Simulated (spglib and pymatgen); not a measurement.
Space group P-62m (No. 189); a = 9.285 Å, b = 9.285 Å, c = 4.107 Å, α = 90.00°, β = 90.00°, γ = 120.00°

| atom | site | symmetry | x | y | z |
|---|---|---|---|---|---|
| Ba | 2c | -6.. | 0.3333 | 0.6667 | 0.0000 |
| Eu | 3g | m2m | 0.2538 | 0.2538 | 0.5000 |
| Si | 1a | -62m | 0.0000 | 0.0000 | 0.0000 |
| Si | 3f | m2m | 0.0000 | 0.2569 | 0.0000 |
| Si | 3g | m2m | 0.6017 | 0.6017 | 0.5000 |

Task: List the spots of the zero-order Laue zone for the beam along [011].

Result: one of each Friedel pair, out to 0.55 1/Å (kinematic intensities, thin crystal, no double diffraction; above 0.5 % of the strongest):

```json
[
 {"hkl": "100", "g (1/Å)": "0.124", "d (Å)": "8.041", "I (%)": "1.8"},
 {"hkl": "200", "g (1/Å)": "0.249", "d (Å)": "4.021", "I (%)": "15"},
 {"hkl": "1 -1 1", "g (1/Å)": "0.273", "d (Å)": "3.658", "I (%)": "6.3"},
 {"hkl": "0 1 -1", "g (1/Å)": "0.273", "d (Å)": "3.658", "I (%)": "6.3"},
 {"hkl": "2 -1 1", "g (1/Å)": "0.325", "d (Å)": "3.076", "I (%)": "94"},
 {"hkl": "1 1 -1", "g (1/Å)": "0.325", "d (Å)": "3.076", "I (%)": "94"},
 {"hkl": "300", "g (1/Å)": "0.373", "d (Å)": "2.680", "I (%)": "100"},
 {"hkl": "3 -1 1", "g (1/Å)": "0.409", "d (Å)": "2.443", "I (%)": "39"},
 {"hkl": "2 1 -1", "g (1/Å)": "0.409", "d (Å)": "2.443", "I (%)": "39"},
 {"hkl": "400", "g (1/Å)": "0.497", "d (Å)": "2.010", "I (%)": "28"},
 {"hkl": "4 -1 1", "g (1/Å)": "0.510", "d (Å)": "1.960", "I (%)": "4.0"},
 {"hkl": "3 1 -1", "g (1/Å)": "0.510", "d (Å)": "1.960", "I (%)": "4.0"},
 {"hkl": "1 -2 2", "g (1/Å)": "0.532", "d (Å)": "1.878", "I (%)": "1.4"},
 {"hkl": "2 -2 2", "g (1/Å)": "0.547", "d (Å)": "1.829", "I (%)": "5.0"},
 {"hkl": "0 2 -2", "g (1/Å)": "0.547", "d (Å)": "1.829", "I (%)": "5.0"}
]
```

Coordinates from mp-1102914 of the Materials Project (computed, not measured). By spglib and pymatgen, symprec 0.01 Å.
